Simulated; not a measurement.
Potential energy curve for PH, triplet.

Methods: CASSCF(6,5)/cc-pVTZ.

The active space was taken from AVAS on the full valence shells. The lowest solution found at each distance is kept, so the active orbitals can change their character along the curve. Natural occupation numbers of the active orbitals:

| R / Å | occupations |
|---|---|
| 1.07 | 2.00 1.97 1.00 1.00 0.03 |
| 1.14 | 2.00 1.97 1.00 1.00 0.03 |
| 1.22 | 1.99 1.97 1.00 1.00 0.03 |
| 1.27 | 1.99 1.98 1.00 1.00 0.03 |
| 1.33 | 1.99 1.98 1.00 1.00 0.03 |
| 1.39 | 1.99 1.98 1.00 1.00 0.03 |
| 1.43 | 1.99 1.98 1.00 1.00 0.03 |
| 1.50 | 1.99 1.97 1.00 1.00 0.04 |
| 1.51 | 1.99 1.97 1.00 1.00 0.04 |
| 1.56 | 1.99 1.96 1.00 1.00 0.04 |
| 1.66 | 2.00 1.95 1.00 1.00 0.06 |
| 1.74 | 2.00 1.93 1.00 1.00 0.07 |
| 1.92 | 2.00 1.89 1.00 1.00 0.11 |
| 2.11 | 2.00 1.82 1.00 1.00 0.18 |
| 2.39 | 2.00 1.67 1.00 1.00 0.33 |
| 2.54 | 2.00 1.57 1.00 1.00 0.43 |
| 2.84 | 2.00 1.38 1.00 1.00 0.62 |
| 3.12 | 2.00 1.25 1.00 1.00 0.75 |
| 3.56 | 2.00 1.13 1.00 1.00 0.87 |
| 3.85 | 2.00 1.09 1.00 1.00 0.91 |
| 4.29 | 2.00 1.05 1.00 1.00 0.95 |
| 5.01 | 2.00 1.02 1.00 1.00 0.98 |
| 5.68 | 2.00 1.01 1.00 1.00 0.99 |
